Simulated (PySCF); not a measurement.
Gas-phase reaction: Sn(OH)2 + 3 SnH2F2 = Sn2O2 + 2 SnH4 + 3 F2

Method: PySCF energies plus ideal-gas RRHO corrections (1 bar). † marks an energy on the PBE0/def2-TZVP geometry and frequencies; other levels use their own. All species are closed-shell singlets. Sn: scalar-relativistic def2 core potential, no spin-orbit coupling. Sn(OH)2, SnH2F2, Sn2O2: computed as isolated molecules; such fragments, hydroxides, amides, oligomers or adducts are transient or little studied in the gas. The harmonic model lacks anharmonicity and excited electronic states, which grow with temperature; levels with a mode under 35 cm⁻¹ are left out. Internal rotation in Sn(OH)2 is treated as a harmonic vibration of one conformer, which makes the entropy rough.

ΔH° and ΔS° at 298 K: BLYP/def2-TZVP† 1765 kJ, 205 J/K; HF/def2-TZVP† 2035 kJ, 205 J/K; PBE0/def2-QZVP† 1882 kJ, 205 J/K; PBE0/def2-SVP† 1756 kJ, 205 J/K; PBE0/def2-TZVP 1849 kJ, 205 J/K.

Task: With the heat capacities included, give log10 K (1 bar) at 500, 800, 1000, 1600, 1800 K from BLYP/def2-TZVP†, HF/def2-TZVP†, PBE0/def2-QZVP†, PBE0/def2-SVP†, PBE0/def2-TZVP.

Result: 
```
T (K)  BLYP/def2-TZVP†  HF/def2-TZVP†  PBE0/def2-QZVP†  PBE0/def2-SVP†  PBE0/def2-TZVP
-----  ---------------  -------------  ---------------  --------------  --------------
500             -173.7         -202.0           -186.0          -172.9          -182.5
800             -104.9         -122.5           -112.5          -104.3          -110.4
1000             -82.0          -96.1            -88.1           -81.5           -86.4
1600             -47.7          -56.6            -51.6           -47.5           -50.5
1800             -41.4          -49.3            -44.8           -41.2           -43.9
```
